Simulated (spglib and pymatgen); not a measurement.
Space group P2₁/c (No. 14); a = 5.7837 Å, b = 5.8566 Å, c = 10.0029 Å, α = 90.00°, β = 124.86°, γ = 90.00°

```
atom  site  symmetry       x       y       z
----  ----  --------  ------  ------  ------
Sr      4e         1  0.2603  0.0390  0.2507
Gd      2c        -1  0.0000  0.0000  0.5000
Ru      2b        -1  0.5000  0.5000  0.5000
O       4e         1  0.1911  0.4788  0.2691
O       4e         1  0.3509  0.2698  0.0432
O       4e         1  0.2718  0.8042  0.0403
```

List all atoms of the conventional cell.

20 atoms, in fractional coordinates:

```tsv
atom	x	y	z
Sr	0.2603	0.0390	0.2507
Sr	0.2603	0.4610	0.7507
Sr	0.7397	0.5390	0.2493
Sr	0.7397	0.9610	0.7493
Gd	0.0000	0.0000	0.5000
Gd	0.0000	0.5000	0.0000
Ru	0.5000	0.0000	0.0000
Ru	0.5000	0.5000	0.5000
O	0.1911	0.0212	0.7691
O	0.1911	0.4788	0.2691
O	0.8089	0.5212	0.7309
O	0.8089	0.9788	0.2309
O	0.3509	0.2302	0.5432
O	0.3509	0.2698	0.0432
O	0.6491	0.7302	0.9568
O	0.6491	0.7698	0.4568
O	0.2718	0.6958	0.5403
O	0.2718	0.8042	0.0403
O	0.7282	0.1958	0.9597
O	0.7282	0.3042	0.4597
```

The structure is the DFT-relaxed one (GGA, GGA+U or r2SCAN) of Materials Project entry mp-16796. Analysis: spglib and pymatgen, 0.01 Å.
